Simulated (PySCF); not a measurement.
Gas-phase reaction: 2 H2SiNH + 5 N ⇌ Si2N + 6 NH

Energies from PySCF, thermal terms from the rigid-rotor harmonic-oscillator model, ideal gas at 1 bar. † marks an energy on the PBE0/def2-TZVP geometry and frequencies. Open shells (unrestricted): N (multiplicity 4), Si2N (multiplicity 2, electronic degeneracy 4), NH (multiplicity 3); the rest are closed-shell singlets. Spin-orbit splitting is ignored; it lowers the true energy and changes the entropy of Si2N. B3LYP is the form with VWN-RPA correlation. H2SiNH: computed as isolated molecules; such fragments, hydroxides, amides, oligomers or adducts are transient or little studied in the gas. The harmonic model lacks anharmonicity and excited electronic states, which grow with temperature; levels with a mode under 35 cm⁻¹ are left out.

ΔH° and ΔS° at 298 K: B3LYP/def2-TZVP† -258 kJ, 88 J/K; BLYP/def2-TZVP† -306 kJ, 88 J/K; PBE0/def2-SVP† -231 kJ, 88 J/K.

With the heat capacities included, give log10 K (1 bar) at 600, 1400, 1800, 2000, 2500 K from B3LYP/def2-TZVP†, BLYP/def2-TZVP†, PBE0/def2-SVP†.


| T (K) | B3LYP/def2-TZVP† | BLYP/def2-TZVP† | PBE0/def2-SVP† |
|---|---|---|---|
| 600 | 27.1 | 31.4 | 24.7 |
| 1400 | 13.9 | 15.7 | 12.9 |
| 1800 | 11.5 | 12.9 | 10.7 |
| 2000 | 10.6 | 11.9 | 9.9 |
| 2500 | 9.0 | 10.0 | 8.4 |
